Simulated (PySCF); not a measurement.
Gas-phase reaction: 2 TiCl2(OH)2 + 2 HCl + 2 Cl = 2 TiCl4.H2O + H2O2

Energies from PySCF, thermal terms from the rigid-rotor harmonic-oscillator model, ideal gas at 1 bar. S°(298 K) at PBE0/def2-TZVP differs from the NASA 1993 table for H2O2 (-8 J/mol/K); whether the harmonic model or the table's entry is off was not settled. † marks an energy on the PBE0/def2-TZVP geometry and frequencies; other levels use their own. MP2 freezes the core. 6-31G* has spherical d functions here. Open shells (unrestricted): Cl (multiplicity 2, electronic degeneracy 6); the rest are closed-shell singlets. Spin-orbit splitting is ignored; it lowers the true energy and changes the entropy of Cl. B3LYP is the form with VWN-RPA correlation. No R ln 2 is added for the mirror-image form of H2O2. Adducts (TiCl4.H2O) have no counterpoise correction, and HF, PBE, BLYP, B3LYP and PBE0 lack dispersion. TiCl2(OH)2, TiCl4.H2O: computed as isolated molecules; such fragments, hydroxides, amides, oligomers or adducts are transient or little studied in the gas. MP2 isn't extrapolated to the basis-set limit; its ΔH°(298 K) is -161.8 kJ in def2-SVP and -214.5 kJ in def2-TZVPP. The harmonic model lacks anharmonicity and excited electronic states, which grow with temperature; levels with a mode under 35 cm⁻¹ are left out. Internal rotation in H2O2 is treated as a harmonic vibration of one conformer, which makes the entropy rough. Soft modes under 120 cm⁻¹ make the harmonic entropy rough for TiCl2(OH)2, TiCl4.H2O.

| level | ΔE electronic, kJ | ΔH°(298 K), kJ | ΔS°(298 K), J/K | ΔG°(1600 K), kJ |
|---|---|---|---|---|
| B3LYP/6-31G* | -166 | -127 | -383 | 493 |
| BLYP/def2-TZVP† | -177 | -139 | -394 | 500 |
| HF/6-31G* | 55 | 99 | -384 | 723 |
| MP2/def2-SVP† | -200 | -162 | -394 | 477 |
| LDA/def2-TZVP† | -382 | -344 | -394 | 295 |
| ωB97X-V/def2-TZVP† | -208 | -169 | -394 | 470 |
ΔH° is lowest at LDA/def2-TZVP† and highest at HF/6-31G*. No reference value is set beside these.
